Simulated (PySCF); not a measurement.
Gas-phase reaction: 2 AlF₂OH = Al₂O + OH + H + 2 F₂

Computed with PySCF and rigid-rotor harmonic-oscillator thermochemistry at 1 bar. S°(298 K) at PBE0/def2-TZVP differs from the NASA 1993 table for Al₂O (+6 J/mol/K); whether the harmonic model or the table's entry is off was not settled. † marks an energy on the PBE0/def2-TZVP geometry and frequencies; other levels use their own. MP2 and CCSD(T) freeze the core. 6-31G* has spherical d functions here. Open shells (unrestricted): OH (multiplicity 2, electronic degeneracy 4), H (multiplicity 2); the rest are closed-shell singlets. Spin-orbit splitting is ignored; it lowers the true energy and changes the entropy of OH. B3LYP is the form with VWN-RPA correlation. AlF₂OH: computed as isolated molecules; such fragments, hydroxides, amides, oligomers or adducts are transient or little studied in the gas. MP2 isn't extrapolated to the basis-set limit; its ΔH°(298 K) is 2378.2 kJ in def2-SVP and 2465.2 kJ in def2-TZVPP. CCSD(T) isn't extrapolated to the basis-set limit; its ΔH°(298 K) is 2257.9 kJ in def2-SVP and 2348.2 kJ in def2-TZVPP. The harmonic model lacks anharmonicity and excited electronic states, which grow with temperature; levels with a mode under 35 cm⁻¹ are left out. Soft modes under 120 cm⁻¹ make the harmonic entropy rough for Al₂O. Warning, large T1 diagnostic: Al₂O (CCSD(T)/def2-SVP†).

```csv
level,"ΔE electronic, kJ","ΔH°(298 K), kJ","ΔS°(298 K), J/K","ΔG°(1600 K), kJ"
B3LYP/6-31G*,2267,2227,366,1640
B3LYP/def2-TZVP†,2350,2310,363,1730
CCSD(T)/def2-SVP†,2297,2258,363,1678
CCSD(T)/def2-TZVPP†,2388,2348,363,1768
MP2/def2-TZVPP†,2505,2465,363,1885
r2SCAN/def2-TZVP†,2403,2363,363,1783
```
ΔH° is lowest at B3LYP/6-31G* and highest at MP2/def2-TZVPP†. No reference value is set beside these.
